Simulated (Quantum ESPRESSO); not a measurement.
A self-consistent single point of MnS (R3m, 4 atoms in the cell) with Quantum ESPRESSO.

Computed with PBE, SSSP 1.1.2 efficiency (PBE) pseudopotentials (plane waves; Quantum ESPRESSO).

The change in words: lattice scaled by 0.98. Reference geometry:
```xyz
4
Lattice="5.2461 2.6231 2.6231 2.6231 5.2461 2.6231 2.6231 2.6231 5.2461" Properties=species:S:1:pos:R:3 pbc="T T T"
Mn     0.0289     0.0289     0.0289
Mn     5.2461     5.2461     5.2461
S      2.6231     2.6231     2.6231
S      7.8692     7.8692     7.8692
```
Moments meant for the start (each program seeds them in its own way; μB, in the order of the atoms Mn Mn S S): 5.0 -5.0 0.0 0.0.

Reference input (self-consistent single point, DFT, PBE, plane waves, SSSP 1.1.2 efficiency (PBE) pseudopotentials): ecutwfc = 50 Ry; ecutrho = 400 Ry; occupations = smearing; smearing = fermi-dirac; degauss = 0.00147 Ry; nspin = 2; potentials = {Mn1: mn_pbe_v1.5.uspp.F.UPF, Mn2: mn_pbe_v1.5.uspp.F.UPF, S: s_pbe_v1.4.uspp.F.UPF}; K_POINTS = automatic 4 4 4 0 0 0; conv_thr = 1e-09 Ry; mixing_beta = 0.4. This run's input differs from it in these lines:

```diff
@@ -10,3 +10,3 @@
  ibrav = 0,
- celldm(1) = 12.1417437059,
+ celldm(1) = 11.8989088318,
  nat = 4,
```

Log, with long lists cut:

```
     Self-consistent Calculation

     iteration #  1     ecut=    50.00 Ry     beta= 0.40

     total energy              =    -470.43769045 Ry
     estimated scf accuracy    <       1.03972662 Ry

     total magnetization       =     0.00 Bohr mag/cell
     absolute magnetization    =     9.00 Bohr mag/cell

     iteration #  2     ecut=    50.00 Ry     beta= 0.40

     total energy              =    -470.72894078 Ry
     estimated scf accuracy    <       0.18789476 Ry

     total magnetization       =     0.00 Bohr mag/cell
     absolute magnetization    =     8.69 Bohr mag/cell

     iteration #  3     ecut=    50.00 Ry     beta= 0.40

   [... lines left out ...]

     total energy              =    -470.77547238 Ry
     estimated scf accuracy    <          1.3E-09 Ry

     total magnetization       =     0.00 Bohr mag/cell
     absolute magnetization    =     8.84 Bohr mag/cell

     iteration # 16     ecut=    50.00 Ry     beta= 0.40

     negative rho (up, down):  7.013E-06 8.085E-05

     Magnetic moment per site  (integrated on atomic sphere of radius R)
     atom   1 (R=0.167)  charge= 13.1324  magn=  4.0994
     atom   2 (R=0.168)  charge= 13.1770  magn= -4.1133
     atom   3 (R=0.167)  charge=  4.5248  magn= -0.0042
     atom   4 (R=0.167)  charge=  4.5451  magn=  0.0045
     End of self-consistent calculation

     the Fermi energy is    10.8766 ev

!    total energy              =    -470.77547238 Ry
     estimated scf accuracy    <          3.4E-11 Ry
     smearing contrib. (-TS)   =      -0.00000000 Ry
     internal energy E=F+TS    =    -470.77547238 Ry

     total magnetization       =     0.00 Bohr mag/cell
     absolute magnetization    =     8.84 Bohr mag/cell

     convergence has been achieved in  16 iterations

     negative rho (up, down):  7.013E-06 8.085E-05

     Forces acting on atoms (cartesian axes, Ry/au):

     atom    1 type  1   force =    -0.00502328   -0.00502328   -0.00502328
     atom    2 type  2   force =     0.00170441    0.00170441    0.00170441
     atom    3 type  3   force =     0.00154917    0.00154917    0.00154917
   [... lines left out ...]
     Total force =     0.010050     Total SCF correction =     0.000003
   [... lines left out ...]

     negative rho (up, down):  7.013E-06 8.085E-05
          total   stress  (Ry/bohr**3)                   (kbar)     P=       -1.54
  -0.00001048  -0.00002717  -0.00002717           -1.54       -4.00       -4.00
  -0.00002717  -0.00001048  -0.00002717           -4.00       -1.54       -4.00
  -0.00002717  -0.00002717  -0.00001048           -4.00       -4.00       -1.54

   JOB DONE.
```

The run converged in 16 iterations. Against the reference run the free energy falls by 14.4 meV/atom, the pressure goes from -4.34 to -0.15 GPa, the largest force goes from 0.201 to 0.224 eV/Å and the gap on the mesh goes from 0.964 to 0.735 eV.

The starting cell has typed, rounded lattice constants, without a prior relaxation at this level. Its lattice was rescaled by up to half a per cent. One atom was moved a little off its site on purpose. For this run, on top of that: lattice scaled by 0.98. The magnetic order is the one reached from the typed start; others were not searched systematically.

Cost on one core of a shared machine: roughly 3 min.
